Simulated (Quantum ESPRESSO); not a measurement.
Input and output of a self-consistent single point for Na2S (I4mm, 3 atoms in the cell) (Quantum ESPRESSO).

Method: PBE, PseudoDojo standard norm-conserving (PBE) pseudopotentials (plane waves; Quantum ESPRESSO).

The change in words: lattice scaled by 0.98. Reference geometry:
```xyz
3
Lattice="0.0000 3.2602 3.2602 3.2602 0.0000 3.2602 3.2602 3.2602 0.0000" Properties=species:S:1:pos:R:3 pbc="T T T"
Na     1.6301     1.6301     1.6301
Na     4.8903     4.8903     4.8903
S      0.0000     0.0000     0.0500
```

Reference input (self-consistent single point, DFT, PBE, plane waves, PseudoDojo standard norm-conserving (PBE) pseudopotentials): ecutwfc = 90 Ry; occupations = smearing; smearing = fd; degauss = 0.00147 Ry; potentials = {Na: Na.upf, S: S.upf}; K_POINTS = automatic 3 3 3 0 0 0; conv_thr = 1e-11 Ry. This run's input differs from it in these lines:

```diff
@@ -30,5 +30,5 @@
 CELL_PARAMETERS {angstrom}
-   0.0000000000     3.2601900000     3.2601900000
-   3.2601900000     0.0000000000     3.2601900000
-   3.2601900000     3.2601900000     0.0000000000
+   0.0000000000     3.1949860000     3.1949860000
+   3.1949860000     0.0000000000     3.1949860000
+   3.1949860000     3.1949860000     0.0000000000
```

Output (repeated stretches shortened):

```
     Self-consistent Calculation

     iteration #  1     ecut=    90.00 Ry     beta= 0.70

     Threshold (ethr) on eigenvalues was too large:
     Diagonalizing with lowered threshold

     total energy              =    -205.02491109 Ry
     estimated scf accuracy    <       0.20219934 Ry

     iteration #  2     ecut=    90.00 Ry     beta= 0.70

     total energy              =    -205.07996664 Ry
     estimated scf accuracy    <       0.07987955 Ry

     iteration #  3     ecut=    90.00 Ry     beta= 0.70

     total energy              =    -205.09560526 Ry
     estimated scf accuracy    <       0.00097088 Ry

   [... 6 blocks of this kind left out ...]

     iteration # 10     ecut=    90.00 Ry     beta= 0.70

     total energy              =    -205.09570116 Ry
     estimated scf accuracy    <          1.1E-10 Ry

     iteration # 11     ecut=    90.00 Ry     beta= 0.70
     End of self-consistent calculation

     the Fermi energy is     4.5159 ev

!    total energy              =    -205.09570116 Ry
     estimated scf accuracy    <          1.2E-12 Ry
     smearing contrib. (-TS)   =      -0.00000000 Ry
     internal energy E=F+TS    =    -205.09570116 Ry

     convergence has been achieved in  11 iterations

     Forces acting on atoms (cartesian axes, Ry/au):

     atom    1 type  1   force =     0.00000000   -0.00000000    0.00354036
     atom    2 type  1   force =     0.00000000    0.00000000    0.00354036
     atom    3 type  2   force =     0.00000000    0.00000000   -0.00708072

     Total force =     0.008672     Total SCF correction =     0.000000

          total   stress  (Ry/bohr**3)                   (kbar)     P=       29.20
   0.00019939  -0.00000000   0.00000000           29.33       -0.00        0.00
  -0.00000000   0.00019939   0.00000000           -0.00       29.33        0.00
   0.00000000   0.00000000   0.00019673            0.00        0.00       28.94

   JOB DONE.
```

The run converged in 11 iterations. Against the reference run the free energy rises by 15.2 meV/atom, the pressure goes from 0.77 to 2.92 GPa, the largest force goes from 0.147 to 0.182 eV/Å and the gap on the mesh goes from 2.501 to 2.708 eV.

The starting cell has typed, rounded lattice constants, without a prior relaxation at this level. Its lattice was rescaled by up to half a per cent. One atom was moved a little off its site on purpose. For this run, on top of that: lattice scaled by 0.98.
